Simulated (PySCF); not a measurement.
BClH4O2SSi, SMILES OB(O)S[SiH2]Cl. Atoms are numbered in the order given.

```xyz
10

Si     1.2751    -0.6854     0.3712
Cl     1.8478     0.1415    -1.4472
S     -0.2589     0.4699     1.3370
B     -1.6702     0.1696     0.1798
O     -2.8542     0.8190     0.3402
O     -1.5081    -0.7120    -0.8377
H      0.8538    -2.0849     0.1361
H      2.4371    -0.6160     1.2916
H     -2.8741     1.4464     1.0723
H     -2.2880    -0.7778    -1.4053
```
Charge 0, spin multiplicity 1.

Geometry optimised at B3LYP-D3(BJ)/def2-SVP. This is a generated structure with no PubChem entry under its InChIKey; it may be hypothetical. One conformer was computed; it need not be the lowest.

Computed with TDA-LC-ωPBE/def2-SVPD (PySCF 2.14.0).

Vertical excitations. The molecule is in vacuum.

Computed excitation energies, oscillator strengths and character:
```csv
state,energy (eV),λ (nm),f,main pairs
S1,6.69,185,0.018,"HOMO→LUMO+1 54 %, HOMO→LUMO 20 %"
S2,7.38,168,0.072,"HOMO→LUMO+2 52 %, HOMO→LUMO+5 9 %"
S3,7.62,163,0.034,"HOMO→LUMO 41 %, HOMO→LUMO+6 12 %, HOMO→LUMO+1 9 %, HOMO→LUMO+4 8 %"
S4,7.88,157,0.019,"HOMO−1→LUMO+1 24 %, HOMO−1→LUMO+2 19 %, HOMO−2→LUMO+1 18 %, HOMO−2→LUMO+2 12 %"
S5,8.00,155,0.078,"HOMO−2→LUMO+1 27 %, HOMO−2→LUMO+2 19 %, HOMO−1→LUMO+1 17 %, HOMO−1→LUMO+2 10 %"
S6,8.20,151,0.027,"HOMO→LUMO+6 21 %, HOMO→LUMO+7 13 %, HOMO→LUMO 9 %, HOMO→LUMO+5 9 %"
S7,8.41,147,0.073,"HOMO−1→LUMO+2 25 %, HOMO−1→LUMO 14 %, HOMO−1→LUMO+4 12 %, HOMO−2→LUMO+4 6 %"
S8,8.59,144,0.016,HOMO→LUMO+4 51 %
S9,8.67,143,0.113,"HOMO−2→LUMO+2 16 %, HOMO→LUMO+10 12 %, HOMO−2→LUMO+4 9 %, HOMO→LUMO+8 7 %"
S10,8.74,142,0.017,"HOMO−3→LUMO+1 25 %, HOMO−3→LUMO+2 12 %, HOMO−3→LUMO 10 %, HOMO−1→LUMO+5 7 %"
T1,6.21,200,0,"HOMO→LUMO+1 55 %, HOMO→LUMO 16 %"
T2,6.72,184,0,"HOMO→LUMO+2 43 %, HOMO→LUMO+5 20 %, HOMO→LUMO+6 11 %"
T3,7.12,174,0,"HOMO−1→LUMO+1 46 %, HOMO−1→LUMO 9 %"
T4,7.23,171,0,"HOMO→LUMO 27 %, HOMO→LUMO+6 11 %, HOMO→LUMO+1 11 %, HOMO→LUMO+4 10 %"
```
Triplets are in the Tamm–Dancoff approximation.
